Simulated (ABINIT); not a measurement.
**Worked example: self-consistent single point of LiBr (Fm-3m, 2 atoms in the cell) in ABINIT**

Computed with PBEsol, norm-conserving pseudopotentials (PseudoDojo nc-sr-04 PBEsol standard) (plane waves; ABINIT 10.0.3).

Input as run:

```
# LiBr, PseudoDojo nc-sr-04 PBEsol standard
pp_dirpath "./"
pseudos "Li.upf, Br.upf"
acell 3.8774200346 3.8774200346 3.8774200346 Angstrom
rprim
        -0.0000000000    0.7071067812    0.7071067812
         0.7071067812   -0.0000000000    0.7071067812
         0.7071067812    0.7071067812    0.0000000000
natom 2
ntypat 2
znucl 3 35
typat 1 2
xcart
         0.0000000000    0.0000000000    0.0000000000
         5.1811566022    5.1811566022    5.1811566022
ecut 37 Ha
ixc -116133
occopt 3
tsmear 0.00073499
nband 10
kptopt 1
ngkpt 7 7 7
nshiftk 1
shiftk 0 0 0
nstep 60
tolvrs 1.0e-12
prtwf 0
prtden 0
```

Output (repeated stretches shortened):

```
 Symmetries : space group Fm -3 m (#225); Bravais cF (face-center cubic)

 -outvars: echo values of preprocessed input variables --------
            acell      7.3272619676E+00  7.3272619676E+00  7.3272619676E+00 Bohr
             ecut      3.70000000E+01 Hartree
              ixc     -116133
         kptrlatt        7    0    0      0    7    0      0    0    7
          kptrlen      5.12908338E+01
            natom           2
            nband          10
            ngfft          45      45      45
             nkpt          20
            nstep          60
             nsym          48
           ntypat           2
           occopt           3
            rprim     -0.0000000000E+00  7.0710678120E-01  7.0710678120E-01
                       7.0710678120E-01 -0.0000000000E+00  7.0710678120E-01
                       7.0710678120E-01  7.0710678120E-01  0.0000000000E+00
          spgroup         225
           tolvrs      1.00000000E-12
           tsmear      7.34990000E-04 Hartree
            typat      1  2
             xred      0.0000000000E+00  0.0000000000E+00  0.0000000000E+00
                       5.0000000000E-01  5.0000000000E-01  5.0000000000E-01
            znucl        3.00000   35.00000

== DATASET  1 ==================================================================

 Real(R)+Recip(G) space primitive vectors, cartesian coordinates (Bohr,Bohr^-1):
 R(1)=  0.0000000  5.1811566  5.1811566  G(1)= -0.0965035  0.0965035  0.0965035
 R(2)=  5.1811566  0.0000000  5.1811566  G(2)=  0.0965035 -0.0965035  0.0965035
 R(3)=  5.1811566  5.1811566  0.0000000  G(3)=  0.0965035  0.0965035 -0.0965035
 Unit cell volume ucvol=  2.7816992E+02 bohr^3
 Angles (23,13,12)=  6.00000000E+01  6.00000000E+01  6.00000000E+01 degrees

 getcut: wavevector=  0.0000  0.0000  0.0000  ngfft=  45  45  45
         ecut(hartree)=     37.000   => boxcut(ratio)=   2.19303

12 -116133 1 -1 1944                          pspcod,pspxc,lmax,lloc,mmax
     nproj     2     2     0

12 -116133 2 -1 1098                          pspcod,pspxc,lmax,lloc,mmax
     nproj     2     2     2

   1.35579246E+02                                ecore*ucvol(ha*bohr**3)

_setup2: Arith. and geom. avg. npw (full set) are    2989.420    2989.393

--- !BeginCycle
solver: {iscf: 7, nstep: 60, nline: 4, wfoptalg: 0, }
tolerances: {tolvrs: 1.00E-12, }
...

     iter   Etot(hartree)      deltaE(h)  residm     vres2
 ETOT  1  -22.973241027810    -2.297E+01 2.711E-02 1.730E+01
 ETOT  2  -22.984497021052    -1.126E-02 1.273E-03 1.009E+00
 ETOT  3  -22.984564453077    -6.743E-05 3.514E-04 4.129E-02
 ETOT  4  -22.984565205868    -7.528E-07 1.376E-04 2.166E-03
 ETOT  5  -22.984565255638    -4.977E-08 2.699E-05 3.336E-05
 ETOT  6  -22.984565256405    -7.662E-10 1.716E-05 7.901E-07
 ETOT  7  -22.984565256430    -2.523E-11 3.721E-06 1.908E-08
 ETOT  8  -22.984565256431    -1.307E-12 2.152E-06 7.041E-11
 ETOT  9  -22.984565256431    -2.451E-13 4.857E-07 2.733E-13

 At SCF step    9       vres2   =  2.73E-13 < tolvrs=  1.00E-12 =>converged.

 Cartesian components of stress tensor (hartree/bohr^3)
  sigma(1 1)=  3.66768491E-05  sigma(3 2)=  0.00000000E+00
  sigma(2 2)=  3.66768491E-05  sigma(3 1)=  0.00000000E+00
  sigma(3 3)=  3.66768491E-05  sigma(2 1)=  0.00000000E+00

 ----iterations are completed or convergence reached----

 reduced coordinates (array xred) for    2 atoms
       0.000000000000      0.000000000000      0.000000000000
       0.500000000000      0.500000000000      0.500000000000
 cartesian forces (eV/Angstrom) at end:
    1     -0.00000000000000    -0.00000000000000    -0.00000000000000
    2     -0.00000000000000    -0.00000000000000    -0.00000000000000
 frms,max,avg= 0.0000000E+00 0.0000000E+00   0.000E+00  0.000E+00  0.000E+00 e/A
 length scales=  7.327261967558  7.327261967558  7.327261967558 bohr
              =  3.877420034600  3.877420034600  3.877420034600 angstroms
 Fermi (or HOMO) energy (hartree) =   0.15453   Average Vxc (hartree)=  -0.32105
 Eigenvalues (hartree) for nkpt=  20  k points:
 kpt#   1, nband= 10, wtk=  0.00292, kpt=  0.0000  0.0000  0.0000 (reduced coord)
  -1.57965   -0.47046    0.02542    0.02542    0.02542    0.20205    0.40817    0.40817
   0.40817    0.47485
      occupation numbers for kpt#   1
   2.00000    2.00000    2.00000    2.00000    2.00000    0.00000    0.00000    0.00000
   0.00000    0.00000
 prteigrs : prtvol=0 or 1, do not print more k-points.

--- !EnergyTerms
comment             : Components of total free energy in Hartree
kinetic             :  9.56222661313048E+00
hartree             :  3.22710357291124E+00
xc                  : -6.80925979621335E+00
Ewald energy        : -1.50396332338662E+01
psp_core            :  4.87397228824333E-01
local_psp           : -1.21502928185964E+01
non_local_psp       : -2.26210682262152E+00
internal            : -2.29845652564314E+01
'-kT*entropy'       :  3.13599720839524E-16
total_energy        : -2.29845652564314E+01
total_energy_eV     : -6.25441828047973E+02
band_energy         : -4.21069537886766E+00
...

-Cartesian components of stress tensor (GPa)         [Pressure= -1.0791E+00 GPa]
- sigma(1 1)=  1.07906997E+00  sigma(3 2)=  0.00000000E+00
- sigma(2 2)=  1.07906997E+00  sigma(3 1)=  0.00000000E+00
- sigma(3 3)=  1.07906997E+00  sigma(2 1)=  0.00000000E+00

 Calculation completed.
```

The run converged in 9 iterations.

The starting cell has typed, rounded lattice constants, without a prior relaxation at this level. Its lattice was rescaled by up to half a per cent.
